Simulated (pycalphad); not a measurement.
Computed with pycalphad from the COST 507 light-alloy database (1999), at 1 atm. The database dates from 1999; later assessments differ in places, in temperatures and in the compounds included. Phase fractions are per mole of atoms. Kinetics are ignored, which matters at the lower temperatures.

Question: Give the equilibrium state of Al-4.44Cu-2.37Li (at.%) at 587 °C.

Answer: fcc, fraction 0.674, with 1.1 Cu, 1.9 Li at.%; liquid, fraction 0.326, with 11.3 Cu, 3.3 Li at.%.

Question: Give the equilibrium state of Al-4.44Cu-2.37Li (at.%) at 127 °C.

Answer: fcc, fraction 0.848, with <0.01 Cu, 0.14 Li at.%; ALCULI_TB, fraction 0.091, with 32.0 Cu, 8.0 Li at.%; ALCULI_T1, fraction 0.061, with 25.0 Cu, 25.0 Li at.%.

Database names, with the compositions (at.%) that they take in these runs: ALCULI_TB: Al 60 Cu 32 Li 8; ALCULI_T1: Al 50 Cu 25 Li 25.
